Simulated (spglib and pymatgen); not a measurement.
An unreduced description of a crystal follows.

```cif
data_I6Sn2Tl2
_chemical_formula_sum 'I6 Sn2 Tl2'
_space_group_name_H-M_alt 'P 1'
_space_group_IT_number 1
_cell_length_a 14.18720
_cell_length_b 19.15159
_cell_length_c 14.18721
_cell_angle_alpha 84.690
_cell_angle_beta 115.735
_cell_angle_gamma 158.559
loop_
_space_group_symop_operation_xyz
  'x, y, z'
loop_
_atom_site_label
_atom_site_type_symbol
_atom_site_fract_x
_atom_site_fract_y
_atom_site_fract_z
_atom_site_occupancy
I1 I 0.35687 0.16156 0.64045 1
I2 I 0.13605 0.66156 0.41963 1
I3 I 0.22570 0.46864 0.50928 1
I4 I 0.97103 0.77572 0.25461 1
I5 I 0.88138 0.96864 0.16496 1
I6 I 0.75021 0.27572 0.03379 1
Sn1 Sn 0.55354 0.71864 0.83712 1
Sn2 Sn 0.05354 0.21864 0.33712 1
Tl1 Tl 0.55510 0.96864 0.83868 1
Tl2 Tl 0.55198 0.46864 0.83556 1
```

Determine the space group and list the independent atoms.

Orthorhombic, point group mmm, Pearson symbol oS20; the primitive cell holds 10 atoms. Sites, in one of the equivalent choices of origin:

Space group Cmcm (No. 63); a = 4.610 Å, b = 15.092 Å, c = 11.791 Å, α = β = γ = 90.00°

```json
[
 {"atom": "Tl", "site": "4c", "symmetry": "m2m", "x": "0.0000", "y": "0.2484", "z": "0.2500"},
 {"atom": "Sn", "site": "4a", "symmetry": "2/m..", "x": "0.0000", "y": "0.0000", "z": "0.0000"},
 {"atom": "I", "site": "8f", "symmetry": "m..", "x": "0.0000", "y": "0.6396", "z": "0.0571"},
 {"atom": "I", "site": "4c", "symmetry": "m2m", "x": "0.0000", "y": "0.0778", "z": "0.7500"}
]
```

Coordinates from mp-1205533 of the Materials Project (computed, not measured). Analysis: spglib and pymatgen, 0.01 Å.
